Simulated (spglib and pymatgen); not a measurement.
```
CELL_PARAMETERS angstrom
     -1.94880     1.94880     6.67027
      1.94880    -1.94880     6.67027
      1.94880     1.94880    -6.67027
ATOMIC_POSITIONS crystal
  K  0.00000 0.00000 0.00000
  Co 0.25000 0.75000 0.50000
  Co 0.75000 0.25000 0.50000
  Se 0.34907 0.34907 0.00000
  Se 0.65093 0.65093 0.00000
```

Question: Give it as an XYZ file.

Answer: 
```xyz
5
Lattice="-1.9488 1.9488 6.6703 1.9488 -1.9488 6.6703 1.9488 1.9488 -6.6703" Properties=species:S:1:pos:R:3 pbc="T T T"
K      0.0000     0.0000     0.0000
Co     1.9488     0.0000     3.3351
Co     0.0000     1.9488     3.3351
Se     0.0000     0.0000     4.6568
Se     0.0000     0.0000     8.6838
```

The structure is the DFT-relaxed one (GGA, GGA+U or r2SCAN) of Materials Project entry mp-4668. Analysis: spglib and pymatgen, 0.01 Å.
